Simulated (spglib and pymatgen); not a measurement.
# AlH$_{2}$PbO$_{2}$F$_{3}$ in P-1

Space group P-1 (No. 2); a = 5.0816 Å, b = 6.3966 Å, c = 6.9234 Å, α = 74.52°, β = 89.61°, γ = 72.38°

```tsv
atom	site	symmetry	x	y	z
Al	2i	1	0.8382	0.1853	0.3260
H	2i	1	0.2661	0.1857	0.5231
H	2i	1	0.2684	0.1442	0.1379
Pb	2i	1	0.2044	0.6890	0.1934
O	2i	1	0.0992	0.1362	0.5473
O	2i	1	0.0956	0.1031	0.1370
F	2i	1	0.5712	0.2060	0.1369
F	2i	1	0.5553	0.2602	0.4886
F	2i	1	0.1880	0.5144	0.7715
```

**Question.** Expand the sites to the full conventional cell.

**Answer.** 18 atoms, in fractional coordinates:

| atom | x | y | z |
|---|---|---|---|
| Al | 0.1618 | 0.8147 | 0.6740 |
| Al | 0.8382 | 0.1853 | 0.3260 |
| H | 0.2661 | 0.1857 | 0.5231 |
| H | 0.7339 | 0.8143 | 0.4769 |
| H | 0.2684 | 0.1442 | 0.1379 |
| H | 0.7316 | 0.8558 | 0.8621 |
| Pb | 0.2044 | 0.6890 | 0.1934 |
| Pb | 0.7956 | 0.3110 | 0.8066 |
| O | 0.0992 | 0.1362 | 0.5473 |
| O | 0.9008 | 0.8638 | 0.4527 |
| O | 0.0956 | 0.1031 | 0.1370 |
| O | 0.9044 | 0.8969 | 0.8630 |
| F | 0.4288 | 0.7940 | 0.8631 |
| F | 0.5712 | 0.2060 | 0.1369 |
| F | 0.4447 | 0.7398 | 0.5114 |
| F | 0.5553 | 0.2602 | 0.4886 |
| F | 0.1880 | 0.5144 | 0.7715 |
| F | 0.8120 | 0.4856 | 0.2285 |

The structure is the DFT-relaxed one (GGA, GGA+U or r2SCAN) of Materials Project entry mp-643387. Worked out with spglib and pymatgen to 0.01 Å.
